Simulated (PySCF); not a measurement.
Gas-phase reaction: 4 F + C4H8 (cyclic) → CH2CF2 + 2 CH3F

Method: PySCF energies plus ideal-gas RRHO corrections (1 bar). † marks an energy on the PBE0/def2-TZVP geometry and frequencies. Open shells (unrestricted): F (multiplicity 2); the rest are closed-shell singlets. Spin-orbit splitting is ignored; it lowers the true energy and changes the entropy of F.

BLYP/def2-TZVP† gives ΔH°(298 K) = -1244 kJ.

Task: What do HF/def2-TZVP†, LDA/def2-TZVP†, PBE0/def2-SVP† give?

Result: HF/def2-TZVP†: -695 kJ; LDA/def2-TZVP†: -1493 kJ; PBE0/def2-SVP†: -1145 kJ. For scale, ΔH°(298 K) is -1244 kJ at this level, -1167 kJ at ωB97M-V/def2-TZVP†, and runs from -1493 to -654 kJ over the 19 levels computed.
